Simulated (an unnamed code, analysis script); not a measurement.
## Free-standing square Os monolayer, spacing 3.288 Å: exchange couplings from spin spirals, by hand

Spin spirals of a free-standing square Os monolayer, spacing 3.288 Å were computed at several wavevectors. Derive the leading couplings by hand from a few of them, and predict one that is withheld.

Calculated with the unnamed code; PBE, PAW set soft_1.

### 1. Starting point

The cell holds 1 atom: 1 Os. Cell: a = 3.288 Å, b = 3.288 Å, c = 14.000 Å, α = 90.0°, β = 90.0°, γ = 90.0°. An idealised lattice of chosen spacing, in vacuum. Vacuum lies along c.

### 2. One of the runs

Input file input.yaml:

```yaml
crystal:
  lattice:
    - [3.288, 0.0, 0.0]
    - [0.0, 3.288, 0.0]
    - [0.0, 0.0, 14.0]
  atoms:
    - { symbol: Os, position: [0.0, 0.0, 0.5], spin: 2.81, spin_axis: [1.0, 0.0, 0.0] }
kpoints:
  mp_grid: { grid: [16, 16, 1] }
hamiltonian:
  xc: pbe
  pseudopotentials: { kind: paw, paw: { folder: soft_1 } }
scf:
  occupations: { method: fermi_dirac, width: 0.05 }
  max_iter: 120
  convergence: { dr2_threshold: 1.0e-08 }
  lower_state_search: "off"
basis:
  ecutwfc: 420.0
magnetization:
  noncollinear: true
  spin_spiral: { q: [0.5, 0.5, 0.0] }
checkpoint:
  read: start
```

Started as:

```
$ dft run input.yaml --threads 1 --pin off --max-ram 2048MiB --backend cpu --events-out ev --progress --plain --runs-dir out
```

Numbers of over 12 decimals in the logs are rounded to 6 here.

Output:

```text
Warning: checkpoint.read: spin treatment differs: saved collinear, current noncollinear; the saved charge density seeds this run and the saved magnetisation is carried along the axis that this deck's starting moments share; the saved density holds an absolute magnetisation of 3.1e0 μB; saved orbitals and DFT+U occupations are not carried; the saved PAW projector densities are carried along that axis
[...]
E_nonlocal   = 200.824879
  E_hartree    = 2418.485157
  E_xc         = -226.125320
  E_vxc        = -235.568272  (∫ρ·V_xc dr)
  E_paw        = -9048.055924  (= ΣΔE_a)
  E_vpaw       = -250.984315  (= ΣTr[D̂ρ^β])
  E_aug_tail   = 0.000460  (compensation charges beyond the density's cutoff)
  E_ewald      = 313.137525
  E_smearing   = -0.038953  (= −TS)
  E_closure    = 0.000000  (closes the sum)
  Σ components = -11379.624664   (vs F -11379.624664, Δ=0.00e0)
[key lines of the parts left out:]
SCF converged after 9 iterations
Magnetization: |M| = 2.2725 μB,  M = (+2.2725, -0.0000, +0.0000) μB
Free energy (F): -11379.624664 eV
Fermi energy:    -1.823945 eV
```

Elapsed: 47 s, on 1 thread of Arm Neoverse V2, shared host; peak memory 0.83 GiB.

### 3. The energies

All runs are this input with another q; energies count from q = 0, for the one Os atom of the cell, with the moments at 90° to the axis. The moment in the atom's sphere stays within 6 % of 2.81 μB.

| q (reciprocal lattice) | E(q) − E(0) (meV) |
| --- | --- |
| (0, 0.125, 0) | ? |
| (0, 0.375, 0) | 53.66 |
| (0, 0.5, 0) | 89.59 |
| (0.125, 0.5, 0) | 93.68 |
| (0.375, 0.5, 0) | 132.41 |
| (0.5, 0.5, 0) | 164.26 |
| (0.375, 0.375, 0) | 96.63 |
| (0.25, 0.25, 0) | 4.12 |
| (0.125, 0.125, 0) | 4.74 |

Wanted: the energy at q = (0, 0.125, 0).

### 4. The model

With E = −Σ J_ij e_i·e_j over ordered pairs of unit vectors, a spiral of cone angle θ has e_i·e_j = cos²θ + sin²θ cos(2π q·n) for atoms a lattice vector n apart. So E(q) − E(0) = sin²θ Σ_shells J_s c_s(q), with c_s(q) = Σ_n [1 − cos(2π q·n)] over the vectors of shell s; here sin²θ = 1.

The nearest 3 shells of Os: 4 atoms at 3.29 Å, 4 atoms at 4.65 Å and 4 atoms at 6.58 Å.

| q | c_1 | c_2 | c_3 |
| --- | --- | --- | --- |
| (0, 0.125, 0) | 0.586 | 1.172 | 2 |
| (0, 0.375, 0) | 3.414 | 6.828 | 2 |
| (0, 0.5, 0) | 4 | 8 | 0 |
| (0.125, 0.5, 0) | 4.586 | 6.828 | 2 |
| (0.375, 0.5, 0) | 7.414 | 1.172 | 2 |
| (0.5, 0.5, 0) | 8 | 0 | 0 |
| (0.375, 0.375, 0) | 6.828 | 2 | 4 |
| (0.25, 0.25, 0) | 4 | 4 | 8 |
| (0.125, 0.125, 0) | 1.172 | 2 | 4 |

### 5. Solving for the couplings

3 wavevectors fix 3 couplings:

- 4 J_1 + 8 J_2 + 0 J_3 = 89.59 meV, at q = (0, 0.5, 0)
- 8 J_1 + 0 J_2 + 0 J_3 = 164.26 meV, at q = (0.5, 0.5, 0)
- 4 J_1 + 4 J_2 + 8 J_3 = 4.12 meV, at q = (0.25, 0.25, 0)

The solution is J_1 = 20.5 meV, J_2 = 0.933 meV and J_3 = -10.2 meV. The other points test it:

| q | from the model (meV) | computed (meV) |
| --- | --- | --- |
| (0, 0.375, 0) | 56.03 | 53.66 |
| (0.125, 0.5, 0) | 80.09 | 93.68 |
| (0.375, 0.5, 0) | 132.89 | 132.41 |
| (0.375, 0.375, 0) | 101.20 | 96.63 |
| (0.125, 0.125, 0) | -14.95 | 4.74 |

At the withheld point, 0.586 × (20.5) + 1.172 × (0.933) + 2 × (-10.2) = -7.31 meV.

### 6. An ordering temperature

In mean field, classical unit spins order at k_BT = (2/3) J(q*), where J(q) = J(0) − Σ J_s c_s(q) and q* makes it largest. Here J(0) = 4 × (20.5) + 4 × (0.933) + 4 × (-10.2) = 45.0 meV. On a grid of twelfths the sum Σ J_s c_s is lowest, -17.4 meV, at q* = (0.167, 0.167, 0) (or a point equivalent to it), so J(q*) = 62.43 meV. T = 2 × 62.43 / (3 × 0.08617) = 483 K.

### 7. Results

- predicted at the withheld point: -7.31 meV
- computed there: 2.33 meV
- J_1: 20.5 meV
- J_2: 0.933 meV
- J_3: -10.2 meV
- mean-field temperature by hand: 483 K

In words: The model predicts -7.31 meV at the withheld point, and the run gave 2.33 meV, a miss of 5.9 % of the energy range. The points that fix the couplings were chosen among well-conditioned sets, weighing the miss at the visible test points against simple coefficients; there 3 shells miss by up to 20 meV, 12 % of the range. That is too much: this solution does not describe the spirals, and its couplings and temperature are no more than a scale. No spiral was computed at q*, so the order and the temperature extrapolate the model. A least-squares fit of 4 shells to the points with a result, r.m.s. miss 7.3 meV, gives J_1 = 18.8, J_2 = 1.30 and J_3 = -9.55 meV and 435 K. In a sheet or chain isotropic couplings give no order above 0 K, so this temperature is only a scale. No spin–orbit coupling is included. Energies are free energies at a smearing of 0.05 eV, and with partly filled levels differences shift, at times strongly, as the smearing goes to zero. The cell was taken as built, with atoms unrelaxed. In doubt: the program's search for lower states was switched off, so a lower magnetic state than those reached may exist.

[Logs and program files are shortened in this print: banners, set-up blocks, solver, clock and traceback lines can be left out without a mark of their own.]

[Logs are printed without paths, hosts, clocks, repeated set-up lines and the standing remarks that a program may print on its own settings, such as how far it seeks lower states.]

[Hosts, paths, dates, database ids (printed as entryN), source tags and the programs' standing remarks are cut or masked in the printed files.]
